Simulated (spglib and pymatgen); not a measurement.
# Na3W2N5: one structure

An unreduced description of a crystal follows.

```yaml
crystal:
  lattice:
    - [4.85175, 1.97727, -8.13324]
    - [9.60786, -2.86428, 12.06044]
    - [-3.42751, -2.98155, -7.45304]
  atoms:
    - { symbol: N, position: [0.48312, 0.06192, 0.47564] }
    - { symbol: N, position: [0.68502, 0.78062, 0.84154] }
    - { symbol: N, position: [0.53582, 0.41462, 0.87334] }
    - { symbol: N, position: [0.11772, 0.20372, 0.62104] }
    - { symbol: N, position: [0.20832, 0.92832, 0.99204] }
    - { symbol: N, position: [0.57682, 0.79682, 0.23814] }
    - { symbol: N, position: [0.98412, 0.47852, 0.67944] }
    - { symbol: N, position: [0.25952, 0.56912, 0.84824] }
    - { symbol: N, position: [0.75852, 0.15252, 0.30324] }
    - { symbol: N, position: [0.53432, 0.70272, 0.49064] }
    - { symbol: N, position: [0.20682, 0.21642, 0.24054] }
    - { symbol: N, position: [0.85262, 0.11002, 0.82004] }
    - { symbol: N, position: [0.89002, 0.52102, 0.41784] }
    - { symbol: N, position: [0.05762, 0.85042, 0.25994] }
    - { symbol: N, position: [0.16582, 0.83422, 0.49974] }
    - { symbol: N, position: [0.90622, 0.62922, 0.25384] }
    - { symbol: N, position: [0.47042, 0.15102, 0.26064] }
    - { symbol: N, position: [0.62492, 0.42732, 0.20284] }
    - { symbol: N, position: [0.83642, 0.00182, 0.34764] }
    - { symbol: N, position: [0.27222, 0.48002, 0.35324] }
    - { symbol: Na, position: [0.87132, 0.31552, 0.29694] }
    - { symbol: Na, position: [0.13952, 0.44172, 0.09564] }
    - { symbol: Na, position: [0.03442, 0.69562, 0.78284] }
    - { symbol: Na, position: [0.49752, 0.54732, 0.82504] }
    - { symbol: Na, position: [0.99122, 0.97862, 0.97894] }
    - { symbol: Na, position: [0.37132, 0.81552, 0.54694] }
    - { symbol: Na, position: [0.70822, 0.93542, 0.80564] }
    - { symbol: Na, position: [0.60312, 0.18932, 0.98524] }
    - { symbol: Na, position: [0.37132, 0.81552, 0.95364] }
    - { symbol: Na, position: [0.75142, 0.65242, 0.10954] }
    - { symbol: Na, position: [0.87132, 0.31552, 0.70364] }
    - { symbol: Na, position: [0.24512, 0.08372, 0.75584] }
    - { symbol: W, position: [0.25312, 0.12932, 0.28484] }
    - { symbol: W, position: [0.48952, 0.50172, 0.22524] }
    - { symbol: W, position: [0.18512, 0.43372, 0.52544] }
    - { symbol: W, position: [0.09362, 0.71522, 0.20854] }
    - { symbol: W, position: [0.64902, 0.91582, 0.23174] }
    - { symbol: W, position: [0.55752, 0.19732, 0.48464] }
    - { symbol: W, position: [0.97162, 0.03782, 0.50344] }
    - { symbol: W, position: [0.77102, 0.59322, 0.43684] }
```

Problem. Reduce this cell to its standard setting and name the space group.

Solution. Tetragonal, point group 4, Pearson symbol tI80; the primitive cell holds 40 atoms. Sites, in one of the equivalent choices of origin:

Space group I4₁ (No. 80); a = 12.2108 Å, b = 12.2108 Å, c = 8.7284 Å, α = 90.00°, β = 90.00°, γ = 90.00°

| atom | site | symmetry | x | y | z |
|---|---|---|---|---|---|
| Na | 8b | 1 | 0.2284 | 0.1085 | 0.2274 |
| Na | 8b | 1 | 0.5710 | 0.3028 | 0.2312 |
| Na | 4a | 2.. | 0.0000 | 0.0000 | 0.0680 |
| Na | 4a | 2.. | 0.0000 | 0.0000 | 0.4747 |
| W | 8b | 1 | 0.0887 | 0.3110 | 0.0515 |
| W | 8b | 1 | 0.7160 | 0.0978 | 0.0166 |
| N | 8b | 1 | 0.0934 | 0.1121 | 0.6527 |
| N | 8b | 1 | 0.3621 | 0.0251 | 0.0303 |
| N | 8b | 1 | 0.1743 | 0.3606 | 0.2209 |
| N | 8b | 1 | 0.7827 | 0.1182 | 0.2147 |
| N | 8b | 1 | 0.0673 | 0.6791 | 0.1097 |

Structure: Materials Project mp-1029565, relaxed with DFT. Worked out with spglib and pymatgen to 0.01 Å.
